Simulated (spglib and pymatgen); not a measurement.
## Nd2Al3Ga in R-3m

Space group R-3m, hexagonal axes (No. 166); a = b = 5.6659 Å, c = 13.9652 Å, α = β = 90.00°, γ = 120.00°

```
atom  site  symmetry       x       y       z
----  ----  --------  ------  ------  ------
Nd      6c        3m  0.0000  0.0000  0.1247
Al      9e      .2/m  0.0000  0.5000  0.0000
Ga      3b       -3m  0.0000  0.0000  0.5000
```

In the conventional cell, repeated periodically, the Ga atom at (0.0000, 0.0000, 0.5000) of the first cell is removed; no atom relaxes.

Q: What space group results, and how do the sites split?

A: Trigonal, point group -3m (order 12, from 12), Pearson symbol hP17. Geometry alone; nothing is said of energy. Sites in one of the equivalent settings:

Space group P-3m1 (No. 164); a = b = 5.666 Å, c = 13.965 Å, α = β = 90.00°, γ = 120.00°

| atom | site | symmetry | x | y | z |
|---|---|---|---|---|---|
| Nd | 2d | 3m. | 0.6667 | 0.3333 | 0.2087 |
| Nd | 2c | 3m. | 0.0000 | 0.0000 | 0.1247 |
| Al | 3e | .2/m. | 0.0000 | 0.5000 | 0.0000 |
| Ga | 2d | 3m. | 0.3333 | 0.6667 | 0.1667 |
| Al | 6i | .m. | 0.1667 | 0.3333 | 0.3333 |
| Nd | 2d | 3m. | 0.6667 | 0.3333 | 0.4580 |

Structure: Materials Project mp-1220320, relaxed with DFT. By spglib and pymatgen, symprec 0.01 Å.
